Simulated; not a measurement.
An input for the program (CsCaF3 (Pm-3m)):

```yaml
crystal:
  lattice:
    - [9.04106206, 0.0, 0.0]
    - [0.0, 9.04106206, 0.0]
    - [0.0, 0.0, 9.04106206]
  atoms:
    - { symbol: Cs, position: [0.0, 0.0, 0.0] }
    - { symbol: Ca, position: [0.25, 0.25, 0.25] }
    - { symbol: F, position: [0.0, 0.25, 0.25] }
    - { symbol: F, position: [0.25, 0.0, 0.25] }
    - { symbol: F, position: [0.25, 0.25, 0.0] }
    - { symbol: Cs, position: [0.0, 0.0, 0.5] }
    - { symbol: Ca, position: [0.25, 0.25, 0.75] }
    - { symbol: F, position: [0.0, 0.25, 0.75] }
    - { symbol: F, position: [0.25, 0.0, 0.75] }
    - { symbol: F, position: [0.25, 0.25, 0.5] }
    - { symbol: Cs, position: [0.0, 0.5, 0.0] }
    - { symbol: Ca, position: [0.25, 0.75, 0.25] }
    - { symbol: F, position: [0.0, 0.75, 0.25] }
    - { symbol: F, position: [0.25, 0.5, 0.25] }
    - { symbol: F, position: [0.25, 0.75, 0.0] }
    - { symbol: Cs, position: [0.0, 0.5, 0.5] }
    - { symbol: Ca, position: [0.25, 0.75, 0.75] }
    - { symbol: F, position: [0.0, 0.75, 0.75] }
    - { symbol: F, position: [0.25, 0.5, 0.75] }
    - { symbol: F, position: [0.25, 0.75, 0.5] }
    - { symbol: Cs, position: [0.5, 0.0, 0.0] }
    - { symbol: Ca, position: [0.75, 0.25, 0.25] }
    - { symbol: F, position: [0.5, 0.25, 0.25] }
    - { symbol: F, position: [0.75, 0.0, 0.25] }
    - { symbol: F, position: [0.75, 0.25, 0.0] }
    - { symbol: Cs, position: [0.5, 0.0, 0.5] }
    - { symbol: Ca, position: [0.75, 0.25, 0.75] }
    - { symbol: F, position: [0.5, 0.25, 0.75] }
    - { symbol: F, position: [0.75, 0.0, 0.75] }
    - { symbol: F, position: [0.75, 0.25, 0.5] }
    - { symbol: Cs, position: [0.5, 0.5, 0.0] }
    - { symbol: Ca, position: [0.75, 0.75, 0.25] }
    - { symbol: F, position: [0.5, 0.75, 0.25] }
    - { symbol: F, position: [0.75, 0.5, 0.25] }
    - { symbol: F, position: [0.75, 0.75, 0.0] }
    - { symbol: Cs, position: [0.5, 0.5, 0.5] }
    - { symbol: Ca, position: [0.75, 0.75, 0.75] }
    - { symbol: F, position: [0.5, 0.75, 0.75] }
    - { symbol: F, position: [0.75, 0.5, 0.75] }
    - { symbol: F, position: [0.75, 0.75, 0.5] }
kpoints:
  mp_grid: { grid: [1, 1, 1] }
hamiltonian:
  xc: r2scan
scf:
  occupations: { method: fixed }
gw:
  n_empty_bands: 776
  ecut_chi: 60.0
  qp_bands: [v1, c1]
  qp_kpoints: band_edges
  screening: { model: contour_deformation }
```

```sh
dft run input.yaml --threads 16 --pin off --max-ram 36864MiB --backend cpu --events-out ev --progress --plain --runs-dir out
```

Q: How long will it take on 16 threads of Arm Neoverse V2, shared host, and how much memory?

It took 29 s; on shared hardware allow 15 s to 58 s. Peak host memory was 5.5 GiB. The sizes that set the cost: 18805 plane waves a state, 1 irreducible k points, 936 bands summed, 751 plane waves in the screening and 8 SCF cycles.

The screening grows as filled bands × empty bands × pairs of k points, times the square of the screening basis for the matrix.

[Paths, hosts, dates, memory and timing lines, banners, echoed tables and standing remarks are left out of the program output.]

[Logs are printed without paths, hosts, clocks, repeated set-up lines and the standing remarks that a program may print on its own settings, such as how far it seeks lower states.]

[Runs of the session that timed out or met a known fault of the program may be left out.]

[Cells called generated may have been cut or substituted from an entry of the Crystallography Open Database or the Materials Project.]

[Hosts, paths, dates, database ids (printed as entryN), source tags and the programs' standing remarks are cut or masked in the printed files.]
